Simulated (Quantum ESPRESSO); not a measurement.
Quantum ESPRESSO run on Sr (Fm-3m, 1 atom in the cell): self-consistent single point

Method: PBE, PSlibrary ultrasoft (PBE) pseudopotentials (plane waves; Quantum ESPRESSO).

Input as run:

```fortran
&CONTROL
    calculation = 'scf',
    prefix = 'sr',
    outdir = './tmp',
    pseudo_dir = './',
    tprnfor = .true.,
    tstress = .true.,
/
&SYSTEM
    ibrav = 0,
    nat = 1,
    ntyp = 1,
    ecutwfc = 45,
    ecutrho = 315,
    occupations = 'smearing',
    smearing = 'fd',
    degauss = 0.0073499,
/
&ELECTRONS
    conv_thr = 1.0d-9,
    mixing_beta = 0.7,
/
ATOMIC_SPECIES
Sr    87.6200  Sr.pbe-spn-rrkjus_psl.1.0.0.UPF
CELL_PARAMETERS {bohr}
   0.000000000     5.727533117     5.727533117
   5.727533117     0.000000000     5.727533117
   5.727533117     5.727533117     0.000000000
ATOMIC_POSITIONS {crystal}
Sr    0.000000000    0.000000000    0.000000000
K_POINTS {automatic}
9 9 9  0 0 0
```

The program printed (abridged):

```
     Message from routine setup:
     using ibrav=0 with symmetry is DISCOURAGED, use correct ibrav instead
     G-vector sticks info
     --------------------
     sticks:   dense  smooth     PW     G-vecs:    dense   smooth      PW
     Sum        1417     817    253                35557    15353    2637

     bravais-lattice index     =            0
     lattice parameter (alat)  =       8.1000  a.u.
     unit-cell volume          =     375.7793 (a.u.)^3
     number of atoms/cell      =            1
     number of atomic types    =            1
     number of electrons       =        10.00
     number of Kohn-Sham states=            9
     kinetic-energy cutoff     =      45.0000  Ry
     charge density cutoff     =     315.0000  Ry
     scf convergence threshold =      1.0E-09
     mixing beta               =       0.7000
     number of iterations used =            8  plain     mixing
     Exchange-correlation= PBE
                           (   1   4   3   4   0   0   0)

     crystal axes: (cart. coord. in units of alat)
               a(1) = (   0.000000   0.707107   0.707107 )
               a(2) = (   0.707107   0.000000   0.707107 )
               a(3) = (   0.707107   0.707107   0.000000 )

     reciprocal axes: (cart. coord. in units 2 pi/alat)
               b(1) = ( -0.707107  0.707107  0.707107 )
               b(2) = (  0.707107 -0.707107  0.707107 )
               b(3) = (  0.707107  0.707107 -0.707107 )

     ./Sr.pbe-spn-rrkjus_psl.1.0.0.UPF
     Pseudo is Ultrasoft + core correction, Zval = 10.0
     Using radial grid of 1221 points,  6 beta functions with:
     Q(r) pseudized with 0 coefficients

     atomic species   valence    mass     pseudopotential
     Sr               10.00    87.62000     Sr( 1.00)

     48 Sym. Ops., with inversion, found

   Cartesian axes

     site n.     atom                  positions (alat units)
         1        Sr     tau(   1) = (   0.0000000   0.0000000   0.0000000  )

     number of k points=    35  Fermi-Dirac smearing, width (Ry)=  0.0073
                       cart. coord. in units 2pi/alat
        k(    1) = (   0.0000000   0.0000000   0.0000000), wk =   0.0027435
        k(    2) = (   0.0785674   0.0785674  -0.0785674), wk =   0.0219479
        k(    3) = (   0.1571348   0.1571348  -0.1571348), wk =   0.0219479
   [... 32 lines left out ...]

     Dense  grid:    35557 G-vectors     FFT dimensions: (  45,  45,  45)

     Smooth grid:    15353 G-vectors     FFT dimensions: (  36,  36,  36)

     Initial potential from superposition of free atoms

     starting charge       9.9926, renormalised to      10.0000

     Self-consistent Calculation

     iteration #  1     ecut=    45.00 Ry     beta= 0.70
     Davidson diagonalization with overlap
     ethr =  1.00E-02,  avg # of iterations =  7.6

     Threshold (ethr) on eigenvalues was too large:
     Diagonalizing with lowered threshold

     Davidson diagonalization with overlap
     c_bands:  1 eigenvalues not converged
     c_bands:  1 eigenvalues not converged
     ethr =  1.54E-05,  avg # of iterations =  8.3

     total energy              =     -70.19859926 Ry
     estimated scf accuracy    <       0.00121657 Ry

     iteration #  2     ecut=    45.00 Ry     beta= 0.70
     Davidson diagonalization with overlap
     ethr =  1.22E-05,  avg # of iterations =  1.1

     total energy              =     -70.19868948 Ry
     estimated scf accuracy    <       0.00011604 Ry

     iteration #  3     ecut=    45.00 Ry     beta= 0.70
     Davidson diagonalization with overlap
     ethr =  1.16E-06,  avg # of iterations =  3.4

     total energy              =     -70.19869637 Ry
     estimated scf accuracy    <       0.00000054 Ry

     iteration #  4     ecut=    45.00 Ry     beta= 0.70
     Davidson diagonalization with overlap
     ethr =  5.36E-09,  avg # of iterations =  3.4

     total energy              =     -70.19869690 Ry
     estimated scf accuracy    <       0.00000003 Ry

     iteration #  5     ecut=    45.00 Ry     beta= 0.70
     Davidson diagonalization with overlap
     ethr =  2.67E-10,  avg # of iterations =  2.4

     End of self-consistent calculation

          k = 0.0000 0.0000 0.0000 (  1917 PWs)   bands (ev):

   -31.5783 -13.4686 -13.4686 -13.4686   1.4115   7.3789   7.3789   7.3789
     8.8292

          k = 0.0786 0.0786-0.0786 (  1913 PWs)   bands (ev):

   -31.5767 -13.4911 -13.4716 -13.4716   1.6067   7.0833   7.4654   7.4654
     8.7170

   [... 33 blocks of this kind left out ...]

     the Fermi energy is     5.0179 ev

!    total energy              =     -70.19869690 Ry
     estimated scf accuracy    <          5.0E-10 Ry
     smearing contrib. (-TS)   =      -0.00334860 Ry
     internal energy E=F+TS    =     -70.19534830 Ry

     The total energy is F=E-TS. E is the sum of the following terms:
     one-electron contribution =     -25.91639810 Ry
     hartree contribution      =      13.97676676 Ry
     xc contribution           =     -18.23096302 Ry
     ewald contribution        =     -40.02475394 Ry

     convergence has been achieved in   5 iterations

     Forces acting on atoms (cartesian axes, Ry/au):

     atom    1 type  1   force =     0.00000000    0.00000000    0.00000000

     Total force =     0.000000     Total SCF correction =     0.000000

          total   stress  (Ry/bohr**3)                   (kbar)     P=       -1.44
  -0.00000980   0.00000000   0.00000000           -1.44        0.00        0.00
   0.00000000  -0.00000980   0.00000000            0.00       -1.44        0.00
   0.00000000   0.00000000  -0.00000980            0.00        0.00       -1.44

   JOB DONE.
```

The run converged in 5 iterations.

The starting cell has typed, rounded lattice constants, without a prior relaxation at this level. Its lattice was rescaled by up to half a per cent.
